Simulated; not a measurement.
# Rb2VF6 (started from the K2PtCl6 type) (Fm-3m): how robust is the cRPA U?

What does U in Rb2VF6 (started from the K2PtCl6 type) (Fm-3m) depend on besides the window?

Calculated with an electronic-structure code; constrained RPA on LDA, plane waves, PAW.

This is a report of a sequence of runs, with most program output left out.

The structure was built from a prototype and need not be the compound's stable phase.

## (1) The structure

The structure is cubic, space group Fm-3m (No. 225). The conventional cell has a = 8.209 Å, b = 8.209 Å, c = 8.209 Å, α = 90.00°, β = 90.00°, γ = 90.00°. Nearest to Rb lie 12 F at 2.91 Å. Nearest to V lie 6 F at 1.83 Å. F has 1 V at 1.83 Å and 4 Rb at 2.91 Å nearest. Farther neighbours and most contacts between anions are not listed.

The structure was relaxed with LDA. The structure type comes from a generator and need not be one that this composition takes. The structure was generated from a model, not taken from a measurement. The runs that relaxed it are not among those shown. The program's search for lower electronic states was switched off, so nothing shows that the state found is the lowest. The default PAW set here is soft_2. Its files were made with PBE.

## (2) Base: V t2g, bands v1 to c2, 4×4×4 mesh, medium accuracy

Constrained RPA screens the interaction with every transition except those inside the target bands, which a later many-body model would treat itself.

Input file input.yaml:

```yaml
crystal:
  lattice:
    - [0.0, 4.10450203, 4.10450203]
    - [4.10450203, 0.0, 4.10450203]
    - [4.10450203, 4.10450203, 0.0]
  atoms:
    - { symbol: Rb, position: [0.25, 0.25, 0.25] }
    - { symbol: Rb, position: [0.75, 0.75, 0.75] }
    - { symbol: V, position: [0.0, 0.0, 0.0] }
    - { symbol: F, position: [0.2224657198, 0.2224657198, 0.7775342802] }
    - { symbol: F, position: [0.7775342802, 0.7775342802, 0.2224657198] }
    - { symbol: F, position: [0.2224657198, 0.7775342802, 0.2224657198] }
    - { symbol: F, position: [0.7775342802, 0.2224657198, 0.7775342802] }
    - { symbol: F, position: [0.7775342802, 0.2224657198, 0.2224657198] }
    - { symbol: F, position: [0.2224657198, 0.7775342802, 0.7775342802] }
kpoints:
  mp_grid: { grid: [8, 8, 8] }
hamiltonian:
  xc: lda
scf:
  occupations: { method: gaussian, width: 0.08 }
  n_extra_bands: 19
  max_iter: 150
  lower_state_search: "off"
output:
  crpa:
    kmesh: [4, 4, 4]
    target_bands: [v1, c2]
    projections: [{ species: V, l: d, shell: 3, orbitals: [dxz, dyz, dxy] }]
  local_orbitals:
    kmesh: [8, 8, 8]
    orbitals: [{ species: V, l: d, shell: 3, orbitals: [dxz, dyz, dxy] }]
    window: { bands: [v1, c2] }
    seedname: lo
```

Command:

```
$ dft run input.yaml --threads 4 --pin off --max-ram 14745MiB --backend cpu --events-out ev --progress --plain --runs-dir out
```

The job ended after 83 s (4 threads of Arm Neoverse V1, shared host; peak memory 1 GiB; 5.3 min of CPU time).

Numbers from this step:

```yaml
u: 6.231 eV
u_prime_inter_orbital: 5.237 eV
j: 0.4647 eV
bare_v: 17.57 eV
bare_j: 0.6178 eV
stated_bound_on_u: 0.01733 eV
u_over_bare_v: 0.3546
electrons_in_the_window: 1.000
head_of_the_constrained_inverse_dielectric_matrix: 0.4358
least_eigenvalue_of_the_projection_s_overlap: 0.7835
target_functions: 3
bands_in_the_sums: 78
r_m_s_miss_of_the_model_bands: 3.40e-5 eV
width_of_the_target_bands: 0.1829 eV
weight_of_the_projected_orbitals_in_the_window: 0.7891
```

On the V t2g shell, screening brings the on-site interaction from 17.6 eV down to U = 6.23 eV.

## (3) Changed: 2×2×2 mesh

input.yaml, as its differences from that of step 2:

```diff
@@ -26,9 +26,4 @@
   crpa:
-    kmesh: [4, 4, 4]
+    kmesh: [2, 2, 2]
     target_bands: [v1, c2]
     projections: [{ species: V, l: d, shell: 3, orbitals: [dxz, dyz, dxy] }]
-  local_orbitals:
-    kmesh: [8, 8, 8]
-    orbitals: [{ species: V, l: d, shell: 3, orbitals: [dxz, dyz, dxy] }]
-    window: { bands: [v1, c2] }
-    seedname: lo
```

Elapsed: 13 s, on 4 threads; peak memory 0.76 GiB; 48 s of CPU time.

This step gave:

```
U                                                 : 6.275 eV
U prime (inter-orbital)                           : 5.281 eV
J                                                 : 0.4647 eV
bare V                                            : 17.63 eV
bare J                                            : 0.6177 eV
stated bound on U                                 : 0.01686 eV
U over bare V                                     : 0.3560
electrons in the window                           : 1.000
head of the constrained inverse dielectric matrix : 0.4324
least eigenvalue of the projection's overlap      : 0.7835
target functions                                  : 3
bands in the sums                                 : 78
width of the target bands                         : 0.1829 eV
weight of the projected orbitals in the window    : 0.7891
```

On the V t2g shell, screening brings the on-site interaction from 17.6 eV down to U = 6.28 eV.

## (4) Changed: smooth pair densities

input.yaml, as its differences from that of step 3:

```diff
@@ -26,4 +26,5 @@
   crpa:
-    kmesh: [2, 2, 2]
+    kmesh: [4, 4, 4]
     target_bands: [v1, c2]
     projections: [{ species: V, l: d, shell: 3, orbitals: [dxz, dyz, dxy] }]
+    pair_densities: pseudo
```

Wall time 1.7 min (4 threads); peak memory 0.94 GiB.

This step gave:

| Item | Value |
| --- | --- |
| U | 6.260 eV |
| U prime (inter-orbital) | 5.231 eV |
| J | 0.4802 eV |
| bare V | 17.57 eV |
| bare J | 0.6178 eV |
| stated bound on U | 0.007493 eV |
| U over bare V | 0.3562 |
| electrons in the window | 1.000 |
| head of the constrained inverse dielectric matrix | 0.4361 |
| least eigenvalue of the projection's overlap | 0.7835 |
| target functions | 3 |
| bands in the sums | 78 |
| width of the target bands | 0.1829 eV |
| weight of the projected orbitals in the window | 0.7891 |

On the V t2g shell, screening brings the on-site interaction from 17.6 eV down to U = 6.26 eV.

## (5) Changed: accuracy high

input.yaml, as its differences from that of step 4:

```diff
@@ -29,2 +29,2 @@
     projections: [{ species: V, l: d, shell: 3, orbitals: [dxz, dyz, dxy] }]
-    pair_densities: pseudo
+    accuracy: high
```

The job ended after 2.3 min (4 threads; peak memory 1.1 GiB; 8.8 min of CPU time).

Numbers from this step:

- U: 6.233 eV
- U prime (inter-orbital): 5.239 eV
- J: 0.4648 eV
- bare V: 17.57 eV
- bare J: 0.6178 eV
- stated bound on U: 8.49e-4 eV
- U over bare V: 0.3547
- electrons in the window: 1.000
- head of the constrained inverse dielectric matrix: 0.4358
- least eigenvalue of the projection's overlap: 0.7835
- target functions: 3
- bands in the sums: 78
- width of the target bands: 0.1829 eV
- weight of the projected orbitals in the window: 0.7891

On the V t2g shell, screening brings the on-site interaction from 17.6 eV down to U = 6.23 eV.

## (6) Changed: orbitals of another atom

input.yaml, as its differences from that of step 5:

```diff
@@ -28,3 +28,2 @@
     target_bands: [v1, c2]
-    projections: [{ species: V, l: d, shell: 3, orbitals: [dxz, dyz, dxy] }]
-    accuracy: high
+    projections: [{ species: F, l: p }]
```

Wall time 0.1 s (4 threads); peak memory 0.089 GiB.

The run ended with an error.

The program's message: “Error: invalid value for `output.crpa.projections`: 18 orbital(s) selected but the target window spans 3 band(s); name one orbital per band of it”

The fault put into this input: trial orbitals that do not match the target bands.

## (7) Changed: potentials

This step: constrained RPA on LDA, plane waves, norm-conserving pseudopotentials.

input.yaml, as its differences from that of step 6:

```diff
@@ -19,2 +19,3 @@
   xc: lda
+  pseudopotentials: { kind: nc }
 scf:
@@ -28,2 +29,2 @@
     target_bands: [v1, c2]
-    projections: [{ species: F, l: p }]
+    projections: [{ species: V, l: d, shell: 3, orbitals: [dxz, dyz, dxy] }]
```

The job ended after 5.2 min (4 threads; peak memory 2.6 GiB).

This step gave:

```
U                                                 : 6.245 eV
U prime (inter-orbital)                           : 5.256 eV
J                                                 : 0.4633 eV
bare V                                            : 17.55 eV
bare J                                            : 0.6173 eV
stated bound on U                                 : 0.01278 eV
U over bare V                                     : 0.3558
electrons in the window                           : 1.000
head of the constrained inverse dielectric matrix : 0.4369
least eigenvalue of the projection's overlap      : 0.7866
target functions                                  : 3
bands in the sums                                 : 78
width of the target bands                         : 0.1814 eV
weight of the projected orbitals in the window    : 0.7922
```

On the V t2g shell, screening brings the on-site interaction from 17.6 eV down to U = 6.24 eV.

## (8) Changed: volume +3 %

This step: constrained RPA on LDA, plane waves, PAW.

The cell differs from the one that the last finished run ended in (a 5.805 → 5.862 Å, b 5.805 → 5.862 Å, c 5.805 → 5.862 Å).

input.yaml, as its differences from that of step 7:

```diff
@@ -2,5 +2,5 @@
   lattice:
-    - [0.0, 4.10450203, 4.10450203]
-    - [4.10450203, 0.0, 4.10450203]
-    - [4.10450203, 4.10450203, 0.0]
+    - [0.0, 4.1451433071, 4.1451433071]
+    - [4.1451433071, 0.0, 4.1451433071]
+    - [4.1451433071, 4.1451433071, 0.0]
   atoms:
@@ -19,3 +19,2 @@
   xc: lda
-  pseudopotentials: { kind: nc }
 scf:
@@ -30 +29,6 @@
     projections: [{ species: V, l: d, shell: 3, orbitals: [dxz, dyz, dxy] }]
+  local_orbitals:
+    kmesh: [8, 8, 8]
+    orbitals: [{ species: V, l: d, shell: 3, orbitals: [dxz, dyz, dxy] }]
+    window: { bands: [v1, c2] }
+    seedname: lo
```

Run time: 86 s. Hardware: 4 threads; peak memory 1 GiB; 5.4 min of CPU time.

This step gave:

```yaml
u: 6.216 eV
u_prime_inter_orbital: 5.220 eV
j: 0.4647 eV
bare_v: 17.59 eV
bare_j: 0.6192 eV
stated_bound_on_u: 0.01785 eV
u_over_bare_v: 0.3534
electrons_in_the_window: 1.000
head_of_the_constrained_inverse_dielectric_matrix: 0.4397
least_eigenvalue_of_the_projection_s_overlap: 0.7864
target_functions: 3
bands_in_the_sums: 78
r_m_s_miss_of_the_model_bands: 3.16e-5 eV
width_of_the_target_bands: 0.1679 eV
weight_of_the_projected_orbitals_in_the_window: 0.7915
```

On the V t2g shell, screening brings the on-site interaction from 17.6 eV down to U = 6.22 eV.

## (9) Side by side

Times are wall times on 4 threads of Arm Neoverse V1, shared host, good to a factor of about two.

| run | bare V (eV) | U (eV) | J (eV) | bound on U (eV) | width (eV) | time |
| --- | --- | --- | --- | --- | --- | --- |
| target window | 17.57 | 6.231 | 0.465 | 0.0173 | 0.18 | 83 s |
| 2×2×2 mesh | 17.63 | 6.275 | 0.465 | 0.0169 | 0.18 | 13 s |
| smooth pair densities | 17.57 | 6.260 | 0.480 | 0.0075 | 0.18 | 1.7 min |
| accuracy high | 17.57 | 6.233 | 0.465 | 0.0008 | 0.18 | 2.3 min |
| potentials | 17.55 | 6.245 | 0.463 | 0.0128 | 0.18 | 5.2 min |
| volume +3 % | 17.59 | 6.216 | 0.465 | 0.0178 | 0.17 | 86 s |

## (10) Outcome

| Property | Result |
| --- | --- |
| target window | U 6.23 eV, J 0.46 eV |
| 2×2×2 mesh | U 6.28 eV, J 0.46 eV |
| smooth pair densities | U 6.26 eV, J 0.48 eV |
| accuracy high | U 6.23 eV, J 0.46 eV |
| potentials | U 6.24 eV, J 0.46 eV |
| volume +3 % | U 6.22 eV, J 0.46 eV |

In words: 2×2×2 mesh moves U by +0.04 eV at 0.16 times the time. Smooth pair densities moves U by +0.03 eV. Accuracy high moves U by +0.002 eV (within the solver's bounds, for the mean over orbitals). Potentials moves U by +0.01 eV (within the solver's bounds, for the mean over orbitals) at 3.7 times the time. Volume +3 % moves U by −0.02 eV (within the solver's bounds, for the mean over orbitals). The printed bound covers the solver alone, not the mesh, and no denser mesh than the base was run. The parent state is non-magnetic and the interaction static (zero frequency); U depends on the window and the orbitals, so it belongs to this model alone.

[Paths, hosts, dates, memory and timing lines, banners, echoed tables and standing remarks are left out of the program output.]

[Logs are printed without paths, hosts, clocks, repeated set-up lines and the standing remarks that a program may print on its own settings, such as how far it seeks lower states.]

[Runs of the session that timed out or met a known fault of the program may be left out.]

[Hosts, paths, dates, database ids (printed as entryN), source tags and the programs' standing remarks are cut or masked in the printed files.]
